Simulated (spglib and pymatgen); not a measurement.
**Ba8Re2(WO8)3 structure problem**

Ba$_{8}$Re$_{2}$(WO$_{8}$)$_{3}$: trigonal, a = 5.8273 Å, b = 5.8273 Å, c = 58.3065 Å, α = 90.00°, β = 90.00°, γ = 120.00°.

Give the spacings of the planes (0 3 -2) and (1 -1 2) and the angle between them.

d(0 3 -2) = 1.679 Å, d(1 -1 2) = 4.973 Å, angle between normals 120.1°; both lie in the zone [4 -2 -3].

Give the spacings of the planes (1 0 -1) and (233) and the angle between them.

d(1 0 -1) = 5.028 Å, d(233) = 1.156 Å, angle between normals 37.5°; both lie in the zone [3 -5 3].

Compute d for (131) and (230) and their interplanar angle.

d(131) = 1.399 Å, d(230) = 1.158 Å, angle between normals 9.6°; both lie in the zone [-3 2 -3].

Coordinates from mp-581446 of the Materials Project (computed, not measured). By spglib and pymatgen, symprec 0.01 Å.
